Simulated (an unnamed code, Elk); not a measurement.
# How far do independent atoms describe Zn5Pb?

The structure of Zn5Pb used here is made up (a known structure type with other elements) and was relaxed beforehand with PBEsol. The aim is the Fourier transform of its all-electron density, F(hkl), set beside the sum over free spherical atoms that refinements use.

Program: Elk 11.2.3 (patched build). Level of theory: DFT, PBE, all-electron APW+lo, Dirac cores, scalar-relativistic bands, static density, no spin. Results are calculated unless marked as measured.

This account leaves out most program logs.

The structure was built from a prototype and need not be the compound's stable phase.

### Step 1. Set-up

The structure is orthorhombic, space group Amm2 (No. 38). The conventional cell has a = 4.129 Å, b = 3.051 Å, c = 16.831 Å, α = 90.00°, β = 90.00°, γ = 90.00°. Nearest to Pb lie 2 Pb at 3.05 Å and 8 Zn at 3.06 to 3.23 Å. Zn has 8 Zn at 2.60 to 2.77 Å nearest. Zn has 10 Zn at 2.63 to 3.05 Å and 2 Pb at 3.23 Å nearest. Nearest to Zn lie 8 Zn at 2.63 to 3.05 Å and 2 Pb at 3.07 Å. Nearest to Zn lie 6 Zn at 2.60 to 3.05 Å and 4 Pb at 3.06 Å. Nearest to Zn lie 10 Zn at 2.64 to 2.75 Å. Farther neighbours are not listed.

### Step 2. Ground state and structure factors

An all-electron density is needed, since X-rays see the cores too. Task 0 finds the density and task 195 Fourier-transforms it; tshift is off so that phases refer to the origin typed.

elk.in

```
tasks
  0
  195

xctype
  20

spinpol
  .false.

rgkmax
  7.0

gmaxvr
  14.0

lmaxo
  7

lmaxapw
  8

swidth
  0.002

tshift
  .false.

ramdisk
  .false.

hmaxvr
  5.5

maxscl
  120

epspot
  1e-06

sppath
  './'

avec
  7.80266046804 0.00000000000 0.00000000000
  0.00000000000 2.88324061330 15.90288604852
  0.00000000000 -2.88324061330 15.90288604852

atoms
  2
  'Pb.in'
  1
  0.5000000000 0.2291631267 0.2291631267   0.000000 0.000000 0.000000
  'Zn.in'
  5
  0.5000000000 0.5356297840 0.5356297840   0.000000 0.000000 0.000000
  0.5000000000 0.8983710100 0.8983710100   0.000000 0.000000 0.000000
  0.0000000000 0.3641210318 0.3641210318   0.000000 0.000000 0.000000
  0.0000000000 0.6297105386 0.6297105386   0.000000 0.000000 0.000000
  0.0000000000 -0.0001954911 -0.0001954911   0.000000 0.000000 0.000000

ngridk
  6 7 7
```

On the command line:

```console
$ OMP_NUM_THREADS=4 elk
```

Wall time 3.7 min (4 threads of Arm Neoverse V1, shared host); peak memory 0.29 GiB; 14 min of CPU time.

SFACRHO.OUT:

```text

h k l indices transformed by vhmat matrix:
   1.000000000       0.000000000       0.000000000    
   0.000000000       1.000000000       0.000000000    
   0.000000000       0.000000000       1.000000000    

      h      k      l  multipl.   |H|            Re(F)            Im(F)           |F|

      0      0      0      1   0.0000000       232.00000     -0.38238945E-16   232.00000    
      0     -1     -1      1  0.39509717      -19.258772      -5.6218218       20.062532    
      0      1      1      1  0.39509717      -19.258772       5.6218218       20.062532    
      0      2      2      1  0.79019434       34.186304      -27.864586       44.103725    
      0     -2     -2      1  0.79019434       34.186304       27.864586       44.103725    
      1      0      0      2  0.80526191      -48.771715      0.15743290E-13   48.771715    
      1      1      1      2  0.89696629       61.984184      -5.2608830       62.207041    
      1     -1     -1      2  0.89696629       61.984184       5.2608830       62.207041    
      0      0     -1      2   1.1073680      -3.6567869      -51.432962       51.562793    
      0      0      1      2   1.1073680      -3.6567869       51.432962       51.562793    
      1     -2     -2      2   1.1282082      -81.247891      -33.992724       88.072272    
      1      2      2      2   1.1282082      -81.247891       33.992724       88.072272    
      0      3      3      1   1.1852915      -24.717105       88.776539       92.153183    
      0     -3     -3      1   1.1852915      -24.717105      -88.776539       92.153183    
      0      2      1      2   1.2403497       9.5075959      -106.12036       106.54542    
      0     -2     -1      2   1.2403497       9.5075959       106.12036       106.54542    
     -1      0     -1      4   1.3692008      -13.081177       48.259191       50.000667    
      1      1      0      4   1.3692008      -13.081177      -48.259191       50.000667
```

Elk indexes on the primitive cell of elk.in and gives |H| = 4π sin θ/λ in inverse bohr. Below, one row stands for each form hkl of the conventional cell (m members, Friedel mates merged), F is for one primitive cell and the density is static (no thermal factor). Free-atom factors are Waasmaier and Kirfel's, and R is Σm||F|−|F'||/Σm|F|.

| hkl | m | sin θ/λ (Å⁻¹) | abs F, DFT | neutral atoms | diff. | abs of complex diff. |
| --- | --- | --- | --- | --- | --- | --- |
| 002 | 2 | 0.059 | 20.063 | 20.113 | -0.051 | 0.051 |
| 004 | 2 | 0.119 | 44.104 | 44.174 | -0.070 | 0.070 |
| 100 | 2 | 0.121 | 48.772 | 48.799 | -0.027 | 0.027 |
| 102 | 4 | 0.135 | 62.207 | 62.240 | -0.033 | 0.033 |
| 011 | 4 | 0.167 | 51.563 | 51.566 | -0.004 | 0.044 |
| 104 | 4 | 0.170 | 88.072 | 88.197 | -0.124 | 0.131 |
| 006 | 2 | 0.178 | 92.153 | 92.288 | -0.135 | 0.202 |
| 013 | 4 | 0.186 | 106.545 | 106.825 | -0.280 | 0.317 |
| 111 | 8 | 0.206 | 50.001 | 49.936 | +0.065 | 0.093 |
| 106 | 4 | 0.215 | 131.670 | 132.317 | -0.647 | 0.648 |
| 015 | 4 | 0.221 | 63.364 | 63.441 | -0.077 | 0.162 |
| 113 | 8 | 0.222 | 148.282 | 149.163 | -0.882 | 0.916 |
| 008 | 2 | 0.238 | 103.394 | 103.980 | -0.585 | 0.728 |
| 200 | 2 | 0.242 | 178.689 | 179.960 | -1.271 | 1.271 |
| 202 | 4 | 0.249 | 19.609 | 19.167 | +0.442 | 0.442 |
| 115 | 8 | 0.252 | 51.173 | 51.599 | -0.426 | 0.720 |
| 017 | 4 | 0.265 | 81.331 | 81.530 | -0.199 | 0.230 |
| 108 | 4 | 0.267 | 26.820 | 27.194 | -0.374 | 0.687 |
| 204 | 4 | 0.270 | 38.609 | 38.391 | +0.218 | 0.234 |
| 117 | 8 | 0.291 | 57.786 | 57.775 | +0.011 | 0.080 |
| 211 | 8 | 0.294 | 45.214 | 45.096 | +0.118 | 0.151 |
| 0 0 10 | 2 | 0.297 | 77.674 | 77.843 | -0.169 | 0.191 |

### Step 3. The highest occupied states alone

An energy window below the Fermi level keeps the highest occupied states, to see at which angles they scatter; shallow core shells can lie inside it and anion s states outside. No new self-consistency is needed.

Edit elk.in of step 2 so:

```diff
@@ -1,3 +1,2 @@
 tasks
-  0
   195
@@ -40,2 +39,5 @@
 
+wsfac
+  -0.320600 0.530640
+
 sppath
```

On the command line:

```console
$ OMP_NUM_THREADS=4 elk
```

Run time: 18 s. Hardware: 4 threads; peak memory 0.21 GiB; 33 s of CPU time.

States within 15 eV below the Fermi level hold 64.00 electrons; any levels below the window count with the cores. Their amplitudes can exceed the total, where window and core parts have opposite phase:

| hkl | sin θ/λ (Å⁻¹) | abs F, window | abs F, all |
| --- | --- | --- | --- |
| 002 | 0.059 | 20.172 | 20.063 |
| 004 | 0.119 | 10.393 | 44.104 |
| 100 | 0.121 | 8.143 | 48.772 |
| 102 | 0.135 | 5.191 | 62.207 |
| 011 | 0.167 | 7.345 | 51.563 |
| 104 | 0.170 | 6.735 | 88.072 |
| 006 | 0.178 | 15.048 | 92.153 |
| 013 | 0.186 | 17.660 | 106.545 |
| 111 | 0.206 | 6.140 | 50.001 |
| 106 | 0.215 | 19.300 | 131.670 |

### Step 4. Another functional

The difference from free atoms is small, so it is set against the change that LDA (Perdew-Wang) makes.

Edit elk.in of step 3 so:

```diff
@@ -1,2 +1,3 @@
 tasks
+  0
   195
@@ -4,3 +5,3 @@
 xctype
-  20
+  3
 
@@ -39,5 +40,2 @@
 
-wsfac
-  -0.320600 0.530640
-
 sppath
```

On the command line:

```console
$ OMP_NUM_THREADS=4 elk
```

It took 2.3 min on 4 threads; peak memory 0.21 GiB; 8.6 min of CPU time.

Against the first run R = 0.02 %; the largest change is -0.101 at 020.

### Step 5. A coarser k-mesh

About half the k-points along each axis test the sampling.

Edit elk.in of step 4 so:

```diff
@@ -5,3 +5,3 @@
 xctype
-  3
+  20
 
@@ -62,2 +62,2 @@
 ngridk
-  6 7 7
+  3 4 4
```

On the command line:

```console
$ OMP_NUM_THREADS=4 elk
```

The job ended after 59 s (4 threads; peak memory 0.28 GiB; 2.8 min of CPU time).

Against the first run R = 0.00 %; the largest change is -0.083 at 200.

### Step 6. Settings against the effect

| run | R against the first run (%) | R against neutral atoms, low angle (%) | wall time |
| --- | --- | --- | --- |
| PBE, rgkmax 7 | 0.00 | 0.40 | 3.7 min |
| LDA (Perdew-Wang) | 0.02 | 0.40 | 2.3 min |
| k-mesh 3×4×4 | 0.00 | 0.40 | 59 s |

### Step 7. What came out

```
R against neutral atoms, sin θ/λ < 0.3 Å⁻¹ : 0.40 %
R against neutral atoms, 0.3 to 0.62 Å⁻¹   : 0.07 %
```

Independent neutral atoms miss the calculated amplitudes by R = 0.40 % below 0.3 Å⁻¹ and 0.07 % from there to 0.62 Å⁻¹; by shells, 0.09 % below 0.15 Å⁻¹ (4 forms), 0.42 % 0.15 to 0.3 (18 forms), 0.15 % 0.3 to 0.45 (44 forms), 0.02 % above 0.45 (83 forms). Bonding, aspherical density and the tables' own atoms all enter these figures, and the runs don't part them. The largest change of an amplitude is -1.27 electrons, at 200. R counts amplitudes alone; phases shift too. The window's part falls from 64.0 electrons at the origin to at most 13.74 between 0.45 and 0.62 Å⁻¹, where compact states inside the window still scatter. Below 0.3 Å⁻¹ the changes that finished (LDA (Perdew-Wang) and k-mesh 3×4×4) move F by R = 0.02 % at most, against the 0.40 % that separates it from free atoms. The basis has no finished test. Spin-orbit coupling is left out, which can matter for elements this heavy. Part of the difference isn't bonding: the tables are fits to free atoms and ions calculated by other methods than this functional. Thermal motion, anomalous dispersion and extinction are left out.

[Logs are printed without paths, hosts, clocks, repeated set-up lines and the standing remarks that a program may print on its own settings, such as how far it seeks lower states.]

[Hosts, paths, dates, database ids (printed as entryN), source tags and the programs' standing remarks are cut or masked in the printed files.]
